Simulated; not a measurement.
## How far to go with the plane-wave cutoff: Mg₂NF (Imm2, 8 atoms in the cell)

```xyz
8
Lattice="-2.0936 2.0936 5.0455 2.0936 -2.0936 5.0455 2.0936 2.0936 -5.0455" Properties=species:S:1:pos:R:3 pbc="T T T"
Mg     0.0000     0.0000     2.1929
Mg     0.0000     2.0936     4.6656
Mg     0.0000     2.0936     0.3798
Mg     0.0000     0.0000     7.9480
N      0.0000     0.0000     0.0000
N      0.0000     2.0936     2.5227
F      0.0000     0.0000     5.0455
F      2.0936     0.0000     2.5227
```

Level of theory: LDA (PW92), default PAW files made with PBE (plane waves).

Base settings: basis.ecutwfc = 420 eV; kpoints.mp_grid.grid = 5 5 5; hamiltonian.xc = lda; hamiltonian.pseudopotentials = {kind: paw} (the program's default PAW files); scf.occupations.method = fermi_dirac; scf.occupations.width = 0.02 eV.

The second cell is the first with its lattice scaled by 0.98.

The mesh stays at the base's, so the ladder's end is converged at best in this setting alone.

The first pressure column holds the program's estimate of the finite-basis (Pulay) stress, which hides part of the cutoff error; the other is without it.

Only quantities that move along the ladder and can be compared are tabulated.

The count of work is k-points × plane waves × bands × iterations; it is no time. 

The starting cell comes from a database of computed structures (which also holds hypothetical and non-ambient phases and stackings), without a prior relaxation at this level. Its lattice was rescaled by up to half a per cent. One atom was moved a little off its site on purpose. In the base run, with a pressure of about -5 GPa the cell is away from its equilibrium volume at this level.

```csv
basis.ecutwfc,free energy less the last step's (meV/atom),energy of the compressed cell less the first (meV/atom),pressure (GPa),pressure without the Pulay estimate (GPa),largest difference of a force vector from the last step's (eV/Å),count of work / last
145 eV,21866.55,185.26,29.09,-937.72,1.000,0.059
170 eV,10267.35,-9.33,-5.37,-486.80,0.446,0.079
190 eV,5909.32,15.07,-8.72,-305.47,0.246,0.096
210 eV,3455.33,-39.11,-8.95,-196.26,0.099,0.090
230 eV,1999.89,-4.31,-4.20,-126.64,0.019,0.11
250 eV,1145.86,-5.11,-4.57,-82.25,0.033,0.12
295 eV,309.19,-4.77,-4.96,-31.76,0.012,0.16
335 eV,88.88,-8.64,-5.42,-14.75,0.003,0.19
380 eV,18.85,-7.62,-5.34,-7.84,0.000,0.23
420 eV,4.36,-7.56,-5.32,-5.96,0.000,0.26
460 eV,1.30,-7.45,-5.30,-5.42,0.000,0.31
505 eV,0.83,-7.43,-5.29,-5.31,0.000,0.36
565 eV,0.76,-7.43,-5.30,-5.30,0.000,0.42
630 eV,0.70,-7.44,-5.30,-5.30,0.000,0.48
735 eV,0.55,-7.44,-5.30,-5.31,0.000,0.62
840 eV,0.24,-7.45,-5.30,-5.32,0.000,0.75
1010 eV,0.00,-7.45,-5.30,-5.30,0.000,1.0
```

Coarsest basis.ecutwfc that holds the energy of the compressed cell less the first within 1 meV/atom of the last step, with all finer ones: 380 eV, at 0.23 of the last step's count of work; the step before is off by 1.2 meV/atom.

Coarsest basis.ecutwfc that holds the forces within 0.005 eV/Å of the last step, with all finer ones: 335 eV, at 0.19 of the last step's count of work; the step before is off by 0.012 eV/Å.

Coarsest basis.ecutwfc that holds the pressure within 0.2 GPa of the last step, with all finer ones: 335 eV, at 0.19 of the last step's count of work; the step before is off by 0.34 GPa.

The energy difference between the two cells stays within 1 meV/atom of the last step's from 380 eV on, the total only from 505 eV on: much of the error is common to both cells and cancels.

Two neighbours can agree and both be off: 250 eV and 295 eV differ by 0.34 meV/atom in the energy of the compressed cell less the first, yet lie about 2.7 meV/atom from the last step.

At the lowest cutoff the pressure without the Pulay estimate lies 932 GPa under the last step's, the usual sign of Pulay stress in an incomplete plane-wave basis.

Keys are those of the program.
